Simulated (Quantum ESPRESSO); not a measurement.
# Quantum ESPRESSO run on CoAl (P1, 2 atoms in the cell): self-consistent single point

Computed with PBE, PSlibrary ultrasoft (PBE) pseudopotentials (plane waves; Quantum ESPRESSO).

Input:

```fortran
&CONTROL
  calculation = 'scf'
  outdir = './work'
  pseudo_dir = './'
  tprnfor = .true.
  tstress = .true.
/
&SYSTEM
  ibrav = 0
  nat = 2
  ntyp = 2
  ecutwfc = 50
  ecutrho = 300
  occupations = 'smearing'
  smearing = 'gaussian'
  degauss = 0.019992
/
&ELECTRONS
  conv_thr = 1e-10
/
ATOMIC_SPECIES
Al    26.9815  Al.pbe-n-rrkjus_psl.1.0.0.UPF
Co    58.9332  Co.pbe-n-rrkjus_psl.1.0.0.UPF
CELL_PARAMETERS {angstrom}
   2.8600000000     0.0000000000     0.0000000000
   0.0000000000     2.8600000000     0.0000000000
   0.0000000000     0.0000000000     2.8600000000
ATOMIC_POSITIONS {alat}
Al    0.5058070000    0.4867210000    0.4994310000
Co   -0.0058070000    0.0132790000    0.0005690000
K_POINTS {automatic}
12 12 12  0 0 0
```

Output, abridged:

```
     file Co.pbe-n-rrkjus_psl.1.0.0.UPF: wavefunction(s)  3D renormalized
     G-vector sticks info
     --------------------
     sticks:   dense  smooth     PW     G-vecs:    dense   smooth      PW
     Sum         697     465    145                13805     7497    1365

     bravais-lattice index     =            0
     lattice parameter (alat)  =       5.4046  a.u.
     unit-cell volume          =     157.8682 (a.u.)^3
     number of atoms/cell      =            2
     number of atomic types    =            2
     number of electrons       =        12.00
     number of Kohn-Sham states=           10
     kinetic-energy cutoff     =      50.0000  Ry
     charge density cutoff     =     300.0000  Ry
     scf convergence threshold =      1.0E-10
     mixing beta               =       0.7000
     number of iterations used =            8  plain     mixing
     Exchange-correlation= PBE
                           (   1   4   3   4   0   0   0)

     crystal axes: (cart. coord. in units of alat)
               a(1) = (   1.000000   0.000000   0.000000 )
               a(2) = (   0.000000   1.000000   0.000000 )
               a(3) = (   0.000000   0.000000   1.000000 )

     reciprocal axes: (cart. coord. in units 2 pi/alat)
               b(1) = (  1.000000  0.000000  0.000000 )
               b(2) = (  0.000000  1.000000  0.000000 )
               b(3) = (  0.000000  0.000000  1.000000 )

     ./Al.pbe-n-rrkjus_psl.1.0.0.UPF
     Pseudo is Ultrasoft + core correction, Zval =  3.0
     Using radial grid of 1135 points,  6 beta functions with:
     Q(r) pseudized with 0 coefficients

     ./Co.pbe-n-rrkjus_psl.1.0.0.UPF
     Pseudo is Ultrasoft + core correction, Zval =  9.0
     Using radial grid of 1193 points,  6 beta functions with:
     Q(r) pseudized with 0 coefficients

     atomic species   valence    mass     pseudopotential
     Al                3.00    26.98150     Al( 1.00)
     Co                9.00    58.93320     Co( 1.00)

     No symmetry found

   Cartesian axes

     site n.     atom                  positions (alat units)
         1        Al     tau(   1) = (   0.5058070   0.4867210   0.4994310  )
         2        Co     tau(   2) = (  -0.0058070   0.0132790   0.0005690  )

     number of k points=   868  Gaussian smearing, width (Ry)=  0.0200

     Number of k-points >= 100: set verbosity='high' to print them.

     Dense  grid:    13805 G-vectors     FFT dimensions: (  30,  30,  30)

     Smooth grid:     7497 G-vectors     FFT dimensions: (  25,  25,  25)

     Initial potential from superposition of free atoms

     starting charge      11.9975, renormalised to      12.0000

     Self-consistent Calculation

     iteration #  1     ecut=    50.00 Ry     beta= 0.70
     Davidson diagonalization with overlap
     ethr =  1.00E-02,  avg # of iterations =  4.7

     total energy              =     -81.13952186 Ry
     estimated scf accuracy    <       0.18171107 Ry

     iteration #  2     ecut=    50.00 Ry     beta= 0.70
     Davidson diagonalization with overlap
     ethr =  1.51E-03,  avg # of iterations =  3.2

     total energy              =     -80.97633879 Ry
     estimated scf accuracy    <       2.80070121 Ry

     iteration #  3     ecut=    50.00 Ry     beta= 0.70
     Davidson diagonalization with overlap
     ethr =  1.51E-03,  avg # of iterations =  2.3

     total energy              =     -81.26293114 Ry
     estimated scf accuracy    <       0.00418017 Ry

   [... 7 blocks of this kind left out ...]

     iteration # 11     ecut=    50.00 Ry     beta= 0.70
     Davidson diagonalization with overlap
     ethr =  3.83E-12,  avg # of iterations =  2.1

     total energy              =     -81.26607906 Ry
     estimated scf accuracy    <          2.7E-09 Ry

     iteration # 12     ecut=    50.00 Ry     beta= 0.70
     Davidson diagonalization with overlap
     ethr =  3.83E-12,  avg # of iterations =  2.1

     End of self-consistent calculation

     Number of k-points >= 100: set verbosity='high' to print the bands.

     the Fermi energy is    12.0319 ev

!    total energy              =     -81.26607906 Ry
     estimated scf accuracy    <          5.6E-11 Ry
     smearing contrib. (-TS)   =      -0.00240816 Ry
     internal energy E=F+TS    =     -81.26367090 Ry

     The total energy is F=E-TS. E is the sum of the following terms:
     one-electron contribution =      -9.63255293 Ry
     hartree contribution      =      19.04222417 Ry
     xc contribution           =     -35.43053118 Ry
     ewald contribution        =     -55.24281095 Ry

     convergence has been achieved in  12 iterations

     Forces acting on atoms (cartesian axes, Ry/au):

     atom    1 type  1   force =    -0.00942797    0.02124002    0.00092712
     atom    2 type  2   force =     0.00942797   -0.02124002   -0.00092712

     Total force =     0.032890     Total SCF correction =     0.000000

          total   stress  (Ry/bohr**3)                   (kbar)     P=      -13.85
  -0.00008962  -0.00002871  -0.00000126          -13.18       -4.22       -0.18
  -0.00002871  -0.00010744   0.00000282           -4.22      -15.81        0.42
  -0.00000126   0.00000282  -0.00008529           -0.18        0.42      -12.55

   JOB DONE.
```

The run converged in 12 iterations.

The starting cell has typed, rounded lattice constants, without a prior relaxation at this level. Its atoms were displaced at random from the sites of space group no. 221. Spin polarisation is off.

Cost on one core of a shared machine: roughly 2 min.
